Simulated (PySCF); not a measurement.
Ligands exchanged one at a time, Al H-SiH3. Isolated molecules, 0 K electronic values unless said otherwise. Strings in code marks are SMILES.

Computed with PySCF 2.14.0 with PBE-D3(BJ)/def2-TZVP // B3LYP-D3(BJ)/def2-TZVP. All candidates: neutral, multiplicity 1. Excitations are Tamm–Dancoff values on a coarser integration grid. The basis has no diffuse functions, so Rydberg states are missing or too high.

```
Quantity                Value
-------------------  --------
LUMO                 -2.87 eV
HOMO–LUMO gap         3.67 eV
T1 excitation (TDA)   3.26 eV
```

Question: Which member has these values?
(A) `[SiH3][AlH][SiH3]`
(B) `[AlH2][SiH3]`
(C) `[SiH3][Al]([SiH3])[SiH3]`

Answer: B, `[AlH2][SiH3]`. The others give `[SiH3][Al]([SiH3])[SiH3]`: -3.35 eV, 2.95 eV, 2.64 eV; `[SiH3][AlH][SiH3]`: -3.16 eV, 3.13 eV, 2.78 eV
